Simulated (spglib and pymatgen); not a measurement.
The cell below is in an arbitrary setting: basis, origin, orientation and order of atoms are not standard.

```yaml
crystal:
  lattice:
    - [17.04357, 0.00000, -15.74384]
    - [6.32382, 2.61880, 0.00000]
    - [6.32382, -2.61880, 0.00000]
  atoms:
    - { symbol: Nd, position: [0.74106, 0.72298, 0.05790] }
    - { symbol: Nd, position: [0.31566, 0.91238, 0.24730] }
    - { symbol: Nd, position: [0.81566, 0.90338, 0.25630] }
    - { symbol: Nd, position: [0.24106, 0.71398, 0.06690] }
    - { symbol: O, position: [0.44966, 0.54718, 0.28690] }
    - { symbol: O, position: [0.37846, 0.28168, 0.93800] }
    - { symbol: O, position: [0.67826, 0.03228, 0.68860] }
    - { symbol: O, position: [0.33536, 0.50218, 0.26930] }
    - { symbol: O, position: [0.83536, 0.92538, 0.84610] }
    - { symbol: O, position: [0.32546, 0.95908, 0.56200] }
    - { symbol: O, position: [0.10706, 0.07918, 0.02730] }
    - { symbol: O, position: [0.40656, 0.00378, 0.71270] }
    - { symbol: O, position: [0.73126, 0.40828, 0.01120] }
    - { symbol: O, position: [0.17826, 0.34468, 0.37620] }
    - { symbol: O, position: [0.87846, 0.59408, 0.62560] }
    - { symbol: O, position: [0.72136, 0.70098, 0.46810] }
    - { symbol: O, position: [0.90656, 0.36878, 0.34770] }
    - { symbol: O, position: [0.52836, 0.41398, 0.55630] }
    - { symbol: O, position: [0.65016, 0.25758, 0.96650] }
    - { symbol: O, position: [0.82546, 0.21808, 0.30300] }
    - { symbol: O, position: [0.23126, 0.66728, 0.75220] }
    - { symbol: O, position: [0.02836, 0.21238, 0.75790] }
    - { symbol: O, position: [0.94966, 0.94298, 0.89110] }
    - { symbol: O, position: [0.60706, 0.68338, 0.42310] }
    - { symbol: O, position: [0.15016, 0.62258, 0.60150] }
    - { symbol: O, position: [0.22136, 0.12418, 0.04490] }
    - { symbol: Te, position: [0.07696, 0.40898, 0.70350] }
    - { symbol: Te, position: [0.97976, 0.26678, 0.56130] }
    - { symbol: Te, position: [0.65036, 0.59088, 0.87460] }
    - { symbol: Te, position: [0.40636, 0.09568, 0.37940] }
    - { symbol: Te, position: [0.15036, 0.53068, 0.93480] }
    - { symbol: Te, position: [0.47976, 0.21738, 0.61070] }
    - { symbol: Te, position: [0.57696, 0.35958, 0.75290] }
    - { symbol: Te, position: [0.90636, 0.03548, 0.43960] }
```

Task: What is the symmetry of this crystal? Give space group, standard cell and sites.

Result: Monoclinic, point group 2/m, Pearson symbol mS68; the primitive cell holds 34 atoms. Sites, in one of the equivalent choices of origin:

Space group C2/c (No. 15); a = 12.648 Å, b = 5.238 Å, c = 16.346 Å, α = γ = 90.00°, β = 105.60°

```
atom  site  symmetry       x       y       z
----  ----  --------  ------  ------  ------
Nd      8f         1  0.1180  0.7455  0.0373
Te      8f         1  0.1197  0.2747  0.2014
Te      8f         1  0.3696  0.2199  0.1280
O       4e         2  0.0000  0.1492  0.2500
O       8f         1  0.1468  0.0521  0.6713
O       8f         1  0.0252  0.4062  0.1001
O       8f         1  0.4275  0.3795  0.0471
O       8f         1  0.2487  0.4325  0.1282
O       8f         1  0.2924  0.0384  0.5570
```

Structure: Materials Project mp-5121, relaxed with DFT. (spglib and pymatgen; tolerance 0.01 Å.)
